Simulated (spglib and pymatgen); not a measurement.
## TmAl₄Ni in Cmcm

Space group Cmcm (No. 63); a = 4.020 Å, b = 15.170 Å, c = 6.550 Å, α = β = γ = 90.00°

| atom | site | symmetry | x | y | z |
|---|---|---|---|---|---|
| Tm | 4c | m2m | 0.0000 | 0.1195 | 0.2500 |
| Al | 4b | 2/m.. | 0.0000 | 0.5000 | 0.0000 |
| Al | 4c | m2m | 0.0000 | 0.0755 | 0.7500 |
| Al | 8f | m.. | 0.0000 | 0.3117 | 0.0529 |
| Ni | 4c | m2m | 0.0000 | 0.2267 | 0.7500 |

**Question.** What layers does a cut along (100) meet, and what is the surface unit cell?

**Answer.** Surface mesh 6.550 Å × 15.170 Å, angle 90.0°, area 99.37 Å². The stacking repeats (up to a lateral shift) every 2.010 Å. Layers (atoms within 0.1 Å grouped), per mesh:

| layer | height (Å) | atoms | gap to next (Å) |
|---|---|---|---|
| 1 | 0.00 | Al8 Ni2 Tm2 | 2.01 |

Structure: Materials Project mp-16518, relaxed with DFT. Analysis: spglib and pymatgen, 0.01 Å.
